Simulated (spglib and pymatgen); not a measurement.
MnAl6: one structure

This cell was written in a non-standard basis with a shifted origin.

```
CELL_PARAMETERS angstrom
      0.00000    -6.38409    -8.75734
      3.73138     3.19204     8.75734
      0.00000    -6.38409     0.00000
ATOMIC_POSITIONS crystal
  Al 0.19795 0.03957 0.05175
  Al 0.69795 0.03957 0.83541
  Al 0.14481 0.38599 0.91993
  Al 0.95197 0.69315 0.76635
  Al 0.41549 0.40667 0.37234
  Al 0.45197 0.69315 0.26635
  Al 0.18129 0.67247 0.81394
  Al 0.39883 0.03957 0.13453
  Al 0.64481 0.38599 0.41993
  Al 0.68129 0.67247 0.73944
  Al 0.91549 0.40667 0.44684
  Al 0.89883 0.03957 0.35087
  Mn 0.54839 0.03957 0.30166
  Mn 0.04839 0.03957 0.88462
```

### Question
What is the symmetry of this crystal? Give space group, standard cell and sites.

### Answer
Orthorhombic, point group mmm, Pearson symbol oS28; the primitive cell holds 14 atoms. Sites, in one of the equivalent choices of origin:

Space group Cmcm (No. 63); a = 7.4627 Å, b = 6.3841 Å, c = 8.7573 Å, α = 90.00°, β = 90.00°, γ = 90.00°

| atom | site | symmetry | x | y | z |
|---|---|---|---|---|---|
| Mn | 4c | m2m | 0.0000 | 0.4585 | 0.2500 |
| Al | 8g | ..m | 0.3165 | 0.2873 | 0.2500 |
| Al | 8e | 2.. | 0.3268 | 0.0000 | 0.0000 |
| Al | 8f | m.. | 0.0000 | 0.1418 | 0.1004 |

Coordinates from mp-173 of the Materials Project (computed, not measured). By spglib and pymatgen, symprec 0.01 Å.
